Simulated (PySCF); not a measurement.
CF3I, charge +1, doublet, geometry from GFN2-xTB (a state made from the parent by changing its charge; the spin is typed, not shown lowest) (all electrons, no relativity), with bond 5-2 at 1.8 times its length; HF/3-21G (PySCF).

Input for PySCF:
```python
from pyscf import gto, scf

mol = gto.Mole()
mol.atom = '''
    F    -1.797752    1.188896   -0.240304
    C    -1.513797   -0.032860   -0.039150
    F    -1.796453   -0.484531    1.114055
    F    -1.734198   -0.820029   -1.011554
    I     3.148191    0.068338    0.081418
'''
mol.basis = '3-21g'
mol.charge = 1
mol.spin = 1
mol.verbose = 4
mol.build()

mf = scf.UHF(mol)
mf.kernel()
mo_i, mo_e, stable_i, stable_e = mf.stability(internal=True, external=True, return_status=True, nroots=6, tol=1e-6)
print('internally stable:', stable_i, ' externally stable:', stable_e)
if not stable_i:
    umf = mf.copy()
    umf.scf_summary = {}
    umf.kernel(umf.make_rdm1(mo_i, mf.mo_occ))
mf.analyze()
```

What the program printed (banner, timings and long lists left out):

```
PySCF version 2.14.0

[INPUT] verbose = 4
[INPUT] num. atoms = 5
[INPUT] num. electrons = 85
[INPUT] charge = 1
[INPUT] spin (= nelec alpha-beta = 2S) = 1
[INPUT] symmetry False subgroup None
[INPUT] Mole.unit = angstrom
[INPUT] Symbol           X                Y                Z      unit          X                Y                Z       unit  Magmom
[...]
nuclear repulsion = 312.310939721809
number of shells = 33
number of NR pGTOs = 141
number of NR cGTOs = 67
basis = 3-21g
ecp = {}

******** <class 'pyscf.scf.uhf.UHF'> ********
method = UHF
initial guess = minao
damping factor = 0
level_shift factor = 0
DIIS = <class 'pyscf.scf.diis.CDIIS'>
diis_start_cycle = 1
diis_space = 8
diis_damp = 0
SCF conv_tol = 1e-09
SCF conv_tol_grad = None
SCF max_cycles = 50
direct_scf = True
direct_scf_tol = 1e-13
number electrons alpha = 43  beta = 42
Set gradient conv threshold to 3.16228e-05
init E= -7204.37933655226

cycle= 1 E= -7221.02050474969  delta_E= -16.6  |g|= 0.639  |ddm|=  1.7
cycle= 2 E= -7221.1834085554  delta_E= -0.163  |g|= 0.379  |ddm|= 0.801
cycle= 3 E= -7221.234171103  delta_E= -0.0508  |g|= 0.054  |ddm|= 0.268
cycle= 4 E= -7221.23552392115  delta_E= -0.00135  |g|= 0.0137  |ddm|= 0.0445
cycle= 5 E= -7221.23578082171  delta_E= -0.000257  |g|= 0.00326  |ddm|= 0.033
cycle= 6 E= -7221.23582243812  delta_E= -4.16e-05  |g|= 0.00148  |ddm|= 0.0197
cycle= 7 E= -7221.2358369701  delta_E= -1.45e-05  |g|= 0.000737  |ddm|= 0.0136
cycle= 8 E= -7221.23584419858  delta_E= -7.23e-06  |g|= 0.000413  |ddm|= 0.0119
cycle= 9 E= -7221.23584694576  delta_E= -2.75e-06  |g|= 0.000174  |ddm|= 0.00983
cycle= 10 E= -7221.23584723312  delta_E= -2.87e-07  |g|= 9.47e-05  |ddm|= 0.00297
cycle= 11 E= -7221.23584727259  delta_E= -3.95e-08  |g|= 4.71e-05  |ddm|= 0.000883
cycle= 12 E= -7221.23584728031  delta_E= -7.72e-09  |g|= 1.71e-05  |ddm|= 0.000488
cycle= 13 E= -7221.23584728094  delta_E= -6.35e-10  |g|= 7.58e-06  |ddm|= 7.08e-05
Extra cycle  E= -7221.2358472811  delta_E= -1.58e-10  |g|= 4.76e-06  |ddm|= 3.18e-05
converged SCF energy = -7221.2358472811  <S^2> = 0.75385864  2S+1 = 2.0038549
uhf_internal: lowest eigs of H = [4.52661485e-08 1.57485101e-02 7.65393570e-02 9.47778224e-02
 1.61299139e-01 1.65541348e-01]
<class 'pyscf.scf.uhf.UHF'> wavefunction is stable in the internal stability analysis
uhf_real2complex: lowest eigs of H = [0.00039068 0.00840412 0.04700771 0.04744389 0.0804869  0.08065974]
[...]
<class 'pyscf.scf.uhf.UHF'> wavefunction is stable in the real -> complex stability analysis
<class 'pyscf.scf.uhf.UHF'> wavefunction is stable in the UHF/UKS -> GHF/GKS stability analysis
internally stable: True  externally stable: True
Total Energy =                       -7221.235847281099268
[...]
spin_pop of  2 F 2px      -0.00052
spin_pop of  2 F 2py       0.00004
spin_pop of  2 F 2pz       0.00019
spin_pop of  2 F 3px      -0.00001
spin_pop of  2 F 3py      -0.00000
spin_pop of  2 F 3pz      -0.00000
spin_pop of  3 F 1s       -0.00000
spin_pop of  3 F 2s       -0.00007
spin_pop of  3 F 3s       -0.00000
spin_pop of  3 F 2px      -0.00051
spin_pop of  3 F 2py       0.00009
spin_pop of  3 F 2pz       0.00013
spin_pop of  3 F 3px      -0.00001
spin_pop of  3 F 3py      -0.00000
spin_pop of  3 F 3pz      -0.00000
spin_pop of  4 I 1s       -0.00000
spin_pop of  4 I 2s       -0.00000
spin_pop of  4 I 3s       -0.00000
spin_pop of  4 I 4s        0.00001
spin_pop of  4 I 5s       -0.00011
spin_pop of  4 I 6s        0.00005
spin_pop of  4 I 2px       0.00000
spin_pop of  4 I 2py       0.00001
spin_pop of  4 I 2pz       0.00000
spin_pop of  4 I 3px       0.00000
spin_pop of  4 I 3py       0.00004
spin_pop of  4 I 3pz       0.00000
spin_pop of  4 I 4px       0.00001
spin_pop of  4 I 4py       0.00033
spin_pop of  4 I 4pz       0.00002
spin_pop of  4 I 5px       0.01371
spin_pop of  4 I 5py       0.95492
spin_pop of  4 I 5pz       0.04421
spin_pop of  4 I 6px      -0.00058
spin_pop of  4 I 6py      -0.00001
spin_pop of  4 I 6pz      -0.00021
spin_pop of  4 I 3dxy      0.00000
spin_pop of  4 I 3dyz      0.00000
spin_pop of  4 I 3dz^2     0.00000
spin_pop of  4 I 3dxz      0.00000
spin_pop of  4 I 3dx2-y2    0.00000
spin_pop of  4 I 4dxy      0.00000
spin_pop of  4 I 4dyz     -0.00000
spin_pop of  4 I 4dz^2    -0.00000
spin_pop of  4 I 4dxz      0.00000
spin_pop of  4 I 4dx2-y2   -0.00000
 ** Mulliken Spin Density (per atom)  **
spin density of  0 F =     -0.00037
spin density of  1 C =     -0.01127
spin density of  2 F =     -0.00037
spin density of  3 F =     -0.00037
spin density of  4 I =      1.01238
 ** Mulliken pop alpha/beta on meta-lowdin orthogonal AOs **
 ** Mulliken pop       alpha | beta **
In total            43.00000 | 42.00000
 ** Mulliken atomic charges   ( Nelec_alpha | Nelec_beta ) **
charge of  0F =     -0.04259  (     4.52111      4.52148 )
charge of  1C =      1.10399  (     2.44237      2.45364 )
charge of  2F =     -0.04230  (     4.52097      4.52134 )
charge of  3F =     -0.04250  (     4.52106      4.52144 )
charge of  4I =      0.02340  (    26.99449     25.98211 )

WARN: System has nonzero charge 1; the dipole moment is origin-dependent.
Location of origin: [0. 0. 0.]

Dipole moment(X, Y, Z, Debye): -6.05871, -0.13230, -0.15571
```
